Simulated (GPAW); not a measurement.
Worked example: self-consistent single point of KCl (I4mm, 2 atoms in the cell) in GPAW.

Method of the run: PBE, real-space grid, GPAW PAW datasets PBE (gpaw-data 1.0.1) (GPAW).

```
CELL_PARAMETERS angstrom
      0.00000     3.13557     3.13557
      3.13557     0.00000     3.13557
      3.13557     3.13557     0.00000
ATOMIC_POSITIONS crystal
  K  0.00797 0.00797 0.99203
  Cl 0.50000 0.50000 0.50000
```

Reference input (self-consistent single point, DFT PBE, real-space grid, GPAW PAW datasets PBE (gpaw-data 1.0.1)): mode = fd; h = 0.2 Å; xc = PBE; kpts = 3 3 3; mesh shift (steps) = 0 0 0; occupations.name = fermi-dirac; occupations.width = 0.02 eV; nbands = -8; convergence.forces = 0.001 eV/Å; convergence.bands = -6; symmetry.symmorphic = false; symmetry.tolerance = 0.0005. This run's input differs from it in these lines:

```diff
@@ -1,2 +1,3 @@
 from ase import Atoms
+from ase.dft.kpoints import monkhorst_pack
 from gpaw import GPAW, FermiDirac
@@ -14,3 +15,3 @@
             xc='PBE',
-            kpts=(3, 3, 3),
+            kpts=monkhorst_pack((11, 11, 11)) + [0.5 / 11, 0.5 / 11, 0.5 / 11],
             occupations=FermiDirac(0.02),
```

Output, abridged:

```
     iter     time        total  log10-change:
                         energy   eigst   dens  force
iter:   1 --:--:--    -7.065811   +1.80
iter:   2 --:--:--    -7.044271   +0.81  -1.30
iter:   3 --:--:--    -6.902185   +0.36  -1.33
iter:   4 --:--:--    -6.890688   -0.01  -1.52
iter:   5 --:--:--    -6.913733   -0.25  -1.60
iter:   6 --:--:--    -6.905470   -0.55  -2.07
iter:   7 --:--:--    -6.905558   -0.90  -2.46
iter:   8 --:--:--    -6.905309c  -1.19  -2.55
iter:   9 --:--:--    -6.904887c  -1.56  -2.60
iter:  10 --:--:--    -6.904903c  -1.84  -3.27
iter:  11 --:--:--    -6.904902c  -2.08  -3.46
   [... lines left out ...]
iter:  19 --:--:--    -6.904914c  -4.05  -3.93
iter:  20 --:--:--    -6.904915c  -4.28  -4.27c
iter:  21 --:--:--    -6.904915c  -4.51  -4.38c
iter:  22 --:--:--    -6.904915c  -4.71  -4.44c
iter:  23 --:--:--    -6.904915c  -4.95  -4.73c
iter:  24 --:--:--    -6.904915c  -5.21  -4.74c
   [... 5 lines left out ...]
iter:  30 --:--:--    -6.904915c  -6.62  -5.21c
iter:  31 --:--:--    -6.904915c  -6.87  -5.36c
iter:  32 --:--:--    -6.904915c  -7.06  -5.49c
iter:  33 --:--:--    -6.904915c  -7.28  -5.68c
iter:  34 --:--:--    -6.904915c  -7.50c -5.75c
iter:  35 --:--:--    -6.904915c  -7.71c -5.81c -3.83c
Converged after 35 iterations.

Dipole moment: (-1.874039, -1.874039, -3.050311) |e|*Ang

Energy contributions relative to reference atoms: (reference = -28937.202614)

Kinetic:         +4.399567
Potential:       -3.911311
External:        +0.000000
XC:              -7.109387
Entropy (-ST):   -0.000000
Local:           -0.283784
SIC:             +0.000000
--------------------------
Free energy:     -6.904915
Extrapolated:    -6.904915

Showing only first 2 kpts
 Kpt  Band  Eigenvalues  Occupancy
  0     6     -0.29421    2.00000
  0     7     -0.29204    2.00000
  0     8      5.14383    0.00000
  0     9      7.95946    0.00000

  1     6     -0.35114    2.00000
  1     7     -0.32828    2.00000
  1     8      5.51028    0.00000
  1     9      7.80331    0.00000

Fermi level: 1.70414

Gap: 5.290 eV
Transition (v -> c):
  (s=0, k=11, n=7, [0.05, 0.05, 0.05]) -> (s=0, k=11, n=8, [0.05, 0.05, 0.05])
No difference between direct/indirect transitions
Energy (eV): -6.904915

Forces in eV/Ang:
  0 K     0.00000    0.00000   -0.07628
  1 Cl    0.00000    0.00000    0.06995
```

The run converged in 35 iterations. Against the reference run the free energy falls by 1.5 meV/atom, the largest force stays at 0.076 eV/Å and the gap on the mesh goes from 5.227 to 5.290 eV. The full log also holds: “Note: your k-points are not as symmetric as your crystal!”.

The starting cell has typed, rounded lattice constants, without a prior relaxation at this level. Its lattice was rescaled by up to half a per cent. One atom was moved a little off its site on purpose. Another mesh or the band path of this cell gives a smaller gap, so this value is not converged in the mesh.

Cost on one core of a shared machine: roughly 10 min.
